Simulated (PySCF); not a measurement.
Gas-phase reaction: 2 C2H3 (vinyl) + 3 CH3SiH = 2 H3SiCCH + (CH3)3SiH

Computed with PySCF (xtb for GFN2) and rigid-rotor harmonic-oscillator thermochemistry at 1 bar. † marks an energy on the PBE0/def2-TZVP geometry and frequencies; other levels use their own. 6-31G* has spherical d functions here. Open shells (unrestricted): C2H3 (vinyl) (multiplicity 2); the rest are closed-shell singlets. GFN2 has no spin-polarisation term. B3LYP is the form with VWN-RPA correlation. CH3SiH: computed as isolated molecules; such fragments, hydroxides, amides, oligomers or adducts are transient or little studied in the gas.

```json
[
 {"level": "B3LYP/6-31G*", "ΔH°(298 K), kJ": "?"},
 {"level": "B3LYP/def2-TZVP†", "ΔH°(298 K), kJ": "-840"},
 {"level": "BLYP/def2-TZVP†", "ΔH°(298 K), kJ": "-812"},
 {"level": "GFN2-xTB", "ΔH°(298 K), kJ": "-900"},
 {"level": "PBE/def2-TZVP†", "ΔH°(298 K), kJ": "-842"},
 {"level": "PBE0/def2-SVP†", "ΔH°(298 K), kJ": "?"},
 {"level": "LDA/def2-TZVP†", "ΔH°(298 K), kJ": "?"},
 {"level": "ωB97M-V/def2-TZVP†", "ΔH°(298 K), kJ": "-880"},
 {"level": "ωB97X-V/def2-TZVP†", "ΔH°(298 K), kJ": "?"}
]
```

Q: What belongs in the gaps?

A: 
- B3LYP/6-31G*, ΔH°(298 K), kJ: -819
- PBE0/def2-SVP†, ΔH°(298 K), kJ: -841
- LDA/def2-TZVP†, ΔH°(298 K), kJ: -929
- ωB97X-V/def2-TZVP†, ΔH°(298 K), kJ: -907
